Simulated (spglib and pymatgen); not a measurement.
Cs2KLaF6: a form to analyse

An unreduced description of a crystal follows.

```yaml
crystal:
  lattice:
    - [4.93378, -4.93378, 0.00000]
    - [9.86755, 9.86755, 9.86755]
    - [0.00000, 4.93378, 4.93378]
  atoms:
    - { symbol: Cs, position: [0.76217, 0.52422, 0.89719] }
    - { symbol: Cs, position: [0.76217, 0.02422, 0.89719] }
    - { symbol: F, position: [0.23455, 0.03803, 0.36957] }
    - { symbol: F, position: [0.28979, 0.51041, 0.42481] }
    - { symbol: F, position: [0.28979, 0.51041, 0.95243] }
    - { symbol: F, position: [0.76217, 0.51041, 0.42481] }
    - { symbol: F, position: [0.23455, 0.03803, 0.84195] }
    - { symbol: F, position: [0.76217, 0.03803, 0.36957] }
    - { symbol: K, position: [0.76217, 0.77422, 0.89719] }
    - { symbol: La, position: [0.76217, 0.27422, 0.89719] }
```

What is the symmetry of this crystal? Give space group, standard cell and sites.

Cubic, point group m-3m, Pearson symbol cF40; the primitive cell holds 10 atoms. Sites, in one of the equivalent choices of origin:

Space group Fm-3m (No. 225); a = 9.868 Å, b = 9.868 Å, c = 9.868 Å, α = 90.00°, β = 90.00°, γ = 90.00°

```csv
atom,site,symmetry,x,y,z
K,4b,m-3m,0.5000,0.5000,0.5000
Cs,8c,-43m,0.2500,0.2500,0.2500
La,4a,m-3m,0.0000,0.0000,0.0000
F,24e,4m.m,0.0000,0.0000,0.2362
```

Coordinates from mp-1206736 of the Materials Project (computed, not measured). By spglib and pymatgen, symprec 0.01 Å.
